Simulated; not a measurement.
# Bands, cutoff and cost in G0W0 for OsClF (1T monolayer (Janus))

How do accuracy and time trade against each other in G0W0 on OsClF (1T monolayer (Janus))?

Calculated with an electronic-structure code; G0W0 on PBEsol, plane waves, PAW.

This is a report of a sequence of runs, with most program output left out.

**1. The structure**

The cell holds 3 atoms: 1 Os, 1 F and 1 Cl. Cell: a = 3.437 Å, b = 3.437 Å, c = 27.400 Å, α = 90.0°, β = 90.0°, γ = 120.0°. Vacuum lies along c.

The structure was relaxed with PBEsol. The runs that relaxed it are not among those shown. Spin-orbit coupling is left out unless a step names it. The default PAW set here is soft_2. Its files were made with PBE. The Coulomb interaction is cut off across the vacuum.

**2. 61 empty bands, screening to 21 eV**

Now the one-shot GW correction: screening in the RPA, then the self-energy of the levels asked for.

input.yaml

```yaml
crystal:
  lattice:
    - [3.436665523, 0.0, 0.0]
    - [-1.7183327615, 2.9762396473, 0.0]
    - [0.0, 0.0, 27.4]
  atoms:
    - { symbol: Os, position: [0.0, 0.0, 0.4997844686] }
    - { symbol: F, position: [0.3333333333, 0.6666666667, 0.5383268883] }
    - { symbol: Cl, position: [0.6666666667, 0.3333333333, 0.4616731117] }
  periodic: [true, true, false]
kpoints:
  mp_grid: { grid: [6, 6, 1] }
hamiltonian:
  xc: pbesol
scf:
  occupations: { method: fixed }
gw:
  n_empty_bands: 61
  ecut_chi: 21.0
  qp_bands: [v2, c2]
  qp_kpoints: band_edges
  screening: { model: contour_deformation }
```

Run with:

```
$ dft run input.yaml --threads 8 --pin off --max-ram 13824MiB --backend cpu --events-out ev --progress --plain --runs-dir out
```

Wall time 13 s (8 threads of Arm Neoverse N1, shared host); peak memory 0.95 GiB.

This step gave:

* bands summed: 76
* plane waves in the screening matrix: 75
* q-points in the mesh: 36
* G0W0 gap on the mesh: 2.633 eV
* k of the valence top: 0, 0.1667, 0
* k of the conduction bottom: 0, -0.5, 0
* starting gap on the mesh: 1.424 eV
* Z at the valence top: 0.6774
* Z at the conduction bottom: 0.6881
* least direct G0W0 gap on the computed points: 2.786 eV

The gap on the mesh goes from 1.42 eV to 2.63 eV, a correction of +1.21 eV. The program marks an edge row as in doubt. Between the two edge states, bare exchange in place of the xc potential would open the gap by 8.58 eV, and correlation takes back 7.37 eV.

**3. 173 empty bands, screening to 42 eV**

Another rung: the empty bands reach about as high as the screening cutoff, so the two stay in balance.

Changes to input.yaml since step 2:

```diff
@@ -17,4 +17,4 @@
 gw:
-  n_empty_bands: 61
-  ecut_chi: 21.0
+  n_empty_bands: 173
+  ecut_chi: 42.0
   qp_bands: [v2, c2]
```

The job ended after 36 s (8 threads; peak memory 2.1 GiB; 4.3 min of CPU time).

This step gave:

| Item | Value |
| --- | --- |
| bands summed | 188 |
| plane waves in the screening matrix | 167 |
| q-points in the mesh | 36 |
| G0W0 gap on the mesh | 2.525 eV |
| k of the valence top | 0, 0.1667, 0 |
| k of the conduction bottom | 0, -0.5, 0 |
| starting gap on the mesh | 1.424 eV |
| Z at the valence top | 0.6672 |
| Z at the conduction bottom | 0.6796 |
| least direct G0W0 gap on the computed points | 2.753 eV |

Against the run with 6×6×1 mesh, 61 empty bands, screening to 21 eV, the gap moves by −0.11 eV.

**4. 372 empty bands, screening to 70 eV**

Changes to input.yaml since step 3:

```diff
@@ -16,5 +16,6 @@
   occupations: { method: fixed }
+  convergence: { dr2_threshold: 1.0e-10 }
 gw:
-  n_empty_bands: 173
-  ecut_chi: 42.0
+  n_empty_bands: 372
+  ecut_chi: 70.0
   qp_bands: [v2, c2]
```

Wall time 2.4 min (8 threads); peak memory 4.9 GiB.

Numbers from this step:

```
bands summed                                 : 387
plane waves in the screening matrix          : 391
G0W0 gap on the mesh                         : 2.551 eV
k of the valence top                         : 0, 0.1667, 0
k of the conduction bottom                   : 0, -0.5, 0
starting gap on the mesh                     : 1.424 eV
least direct G0W0 gap on the computed points : 2.800 eV
```

Against the run with 6×6×1 mesh, 173 empty bands, screening to 42 eV, the gap moves by +0.03 eV.

**5. 684 empty bands, screening to 105 eV**

Changes to input.yaml since step 4:

```diff
@@ -16,6 +16,5 @@
   occupations: { method: fixed }
-  convergence: { dr2_threshold: 1.0e-10 }
 gw:
-  n_empty_bands: 372
-  ecut_chi: 70.0
+  n_empty_bands: 684
+  ecut_chi: 105.0
   qp_bands: [v2, c2]
```

The job ended after 9.3 min (8 threads; peak memory 11 GiB).

This step gave:

- bands summed: 699
- plane waves in the screening matrix: 651
- G0W0 gap on the mesh: 2.569 eV
- k of the valence top: 0, 0.1667, 0
- k of the conduction bottom: 0.1667, 0.3333, 0
- starting gap on the mesh: 1.424 eV
- least direct G0W0 gap on the computed points: 2.818 eV

Against the run with 6×6×1 mesh, 372 empty bands, screening to 70 eV, the gap moves by +0.018 eV.

**6. Changing the k mesh: 3×3×1 mesh, 173 empty bands, screening to 42 eV**

Only the mesh changes. It samples the long-range screening, which converges on its own terms. Bands and cutoff differ from the step before, so it is read against an earlier run that matches them.

Changes to input.yaml since step 5:

```diff
@@ -11,3 +11,3 @@
 kpoints:
-  mp_grid: { grid: [6, 6, 1] }
+  mp_grid: { grid: [3, 3, 1] }
 hamiltonian:
@@ -17,4 +17,4 @@
 gw:
-  n_empty_bands: 684
-  ecut_chi: 105.0
+  n_empty_bands: 173
+  ecut_chi: 42.0
   qp_bands: [v2, c2]
```

The job ended after 11 s (8 threads; peak memory 1.1 GiB; 66 s of CPU time).

This step gave:

| Item | Value |
| --- | --- |
| bands summed | 188 |
| plane waves in the screening matrix | 167 |
| G0W0 gap on the mesh | 2.976 eV |
| k of the valence top | 0, 0, 0 |
| k of the conduction bottom | 0, 0.3333, 0 |
| starting gap on the mesh | 1.616 eV |
| least direct G0W0 gap on the computed points | 3.222 eV |

Against the run with 6×6×1 mesh, 173 empty bands, screening to 42 eV, the gap moves by +0.45 eV, while the start moved by +0.19 eV. A band edge is found at another k point on this mesh.

**7. Changing the k mesh: 9×9×1 mesh, 173 empty bands, screening to 42 eV**

Changes to input.yaml since step 6:

```diff
@@ -11,3 +11,3 @@
 kpoints:
-  mp_grid: { grid: [3, 3, 1] }
+  mp_grid: { grid: [9, 9, 1] }
 hamiltonian:
```

Elapsed: 2.2 min, on 8 threads; peak memory 2.3 GiB; 16 min of CPU time.

This step gave:

```yaml
bands_summed: 188
plane_waves_in_the_screening_matrix: 167
g0w0_gap_on_the_mesh: 2.504 eV
k_of_the_valence_top: 0, 0.1111, 0
k_of_the_conduction_bottom: 0.2222, 0.2222, 0
starting_gap_on_the_mesh: 1.372 eV
least_direct_g0w0_gap_on_the_computed_points: 2.754 eV
```

Against the run with 3×3×1 mesh, 173 empty bands, screening to 42 eV, the gap moves by −0.47 eV, while the start moved by −0.24 eV. A band edge is found at another k point on this mesh.

**8. Side by side**

Times are wall times on 8 threads of Arm Neoverse N1, shared host, good to a factor of about two.

```csv
mesh,files,frequency,bands summed,cutoff (eV),start (eV),G0W0 (eV),time,host memory (GiB)
6×6×1,default PAW,contour deformation,76,21,1.424,2.633,13 s,0.95
6×6×1,default PAW,contour deformation,188,42,1.424,2.525,36 s,2.1
6×6×1,default PAW,contour deformation,387,70,1.424,2.551,2.4 min,4.9
6×6×1,default PAW,contour deformation,699,105,1.424,2.569,9.3 min,11
3×3×1,default PAW,contour deformation,188,42,1.616,2.976,11 s,1.1
9×9×1,default PAW,contour deformation,188,42,1.372,2.504,2.2 min,2.3
```

The parts of the quasiparticle energy at the two band edges (eV; QP = start + Σx + Σc − Vxc):

```csv
run,edge,start,Σx,Σc,Vxc,Z,QP
76 bands,valence top,-4.88,-25.20,3.44,-21.83,0.68,-4.81
76 bands,conduction bottom,-3.46,-18.15,-3.93,-23.36,0.69,-2.18
188 bands,valence top,-4.88,-25.20,3.32,-21.83,0.67,-4.92
188 bands,conduction bottom,-3.46,-18.15,-4.15,-23.36,0.68,-2.40
387 bands,valence top,-4.88,-25.20,3.15,-21.83,0.66,-5.09
387 bands,conduction bottom,-3.46,-18.15,-4.30,-23.36,0.67,-2.54
699 bands,valence top,-4.88,-25.20,3.01,-21.83,0.66,-5.24
699 bands,conduction bottom,-3.44,-17.75,-4.21,-22.73,0.67,-2.67
```

 Where G0W0 reorders the edges (699 bands), the two states listed lie further apart at the start than the starting gap.

**9. Summary of results**

```json
{"76 bands, 21 eV": "2.633 eV", "188 bands, 42 eV": "2.525 eV", "387 bands, 70 eV": "2.551 eV", "699 bands, 105 eV": "2.569 eV", "mesh and start": "6×6×1, PBEsol"}
```

From 76 to 699 bands the gap moves by −0.06 eV while the time grows 44-fold. The states at the edges change along the series or lie close to crossing, so no limit is drawn from it. On the 3×3×1 mesh in place of 6×6×1 the gap differs by +0.45 eV, of which +0.19 eV is already in the start. On the 9×9×1 mesh in place of 6×6×1 the gap differs by −0.02 eV, of which −0.05 eV is already in the start. The 6×6×1 mesh misses a band edge: over a band path and the mesh of a run apart the PBEsol gap is 1.37 eV, so the G0W0 gap over the zone may lie about 0.05 eV below its value on the mesh. The mesh in the plane is coarse for a sheet; gap and any exciton binding can still move on denser ones. The runs have no spin polarisation. For a closed low-spin shell that is the natural state; where a d or f shell is open it is a constraint, and the gap is then not the crystal's own. With d states at the gap, one-shot GW leans hard on its start. The many-body steps are scalar-relativistic: spin-orbit coupling is not in them.

[Paths, hosts, dates, memory and timing lines, banners, echoed tables and standing remarks are left out of the program output.]

[Logs are printed without paths, hosts, clocks, repeated set-up lines and the standing remarks that a program may print on its own settings, such as how far it seeks lower states.]

[Runs of the session that timed out or met a known fault of the program may be left out.]

[Cells called generated may have been cut or substituted from an entry of the Crystallography Open Database or the Materials Project.]

[Hosts, paths, dates, database ids (printed as entryN), source tags and the programs' standing remarks are cut or masked in the printed files.]
